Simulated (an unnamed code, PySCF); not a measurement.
This PySCF input computes a B3LYP/def2-TZVPD energy:

```python
from pyscf import gto, scf, dft

mol = gto.M(
    atom='''
    Si   -0.00252809    0.20600786    1.26483190
    Si    0.00028961   -0.07169697   -1.09448491
    H    -1.11366971   -0.83677321    1.45814679
    H     1.14538885   -0.79653817    1.45610886
    H     0.02391269   -1.43144842   -1.75384508
    H    -1.18398486    0.57133264   -1.77157706
    H     1.15969169    0.61307477   -1.77369133
    ''',
    basis='def2-tzvpd',
    charge=-1,
    spin=0,
    verbose=4,
)

mf = dft.RKS(mol, xc='b3lyp').density_fit(auxbasis='def2-universal-jkfit')
mf.grids.level = 3
mf.conv_tol = 1e-9
mf.max_cycle = 100
mf.max_memory = 1500
mf.kernel()
if not mf.converged:
    mf = mf.newton()
    mf.kernel(mf.make_rdm1())
mf.analyze()
```

### Question
Write an input for the same energy in the unnamed code and say what it gives.

### Answer

Input for the unnamed code:
```yaml
crystal:
  periodic: [false, false, false]
  atoms:
    - {symbol: Si, position_ang: [-0.00252809, 0.20600786, 1.26483190]}
    - {symbol: Si, position_ang: [0.00028961, -0.07169697, -1.09448491]}
    - {symbol: H, position_ang: [-1.11366971, -0.83677321, 1.45814679]}
    - {symbol: H, position_ang: [1.14538885, -0.79653817, 1.45610886]}
    - {symbol: H, position_ang: [0.02391269, -1.43144842, -1.75384508]}
    - {symbol: H, position_ang: [-1.18398486, 0.57133264, -1.77157706]}
    - {symbol: H, position_ang: [1.15969169, 0.61307477, -1.77369133]}
basis:
  gaussian:
    orbitals: def2-TZVPD
hamiltonian:
  xc: {name: B3LYP}
total_charge: -1
output: {forces: true}
```
It gives -582.05864 Eh, and PySCF -582.05871 Eh, a difference of 0.07 mEh, from the treatment of integrals and grids.

It need not be the lowest isomer of its formula. Whether it binds its extra electron was not tested at this geometry.
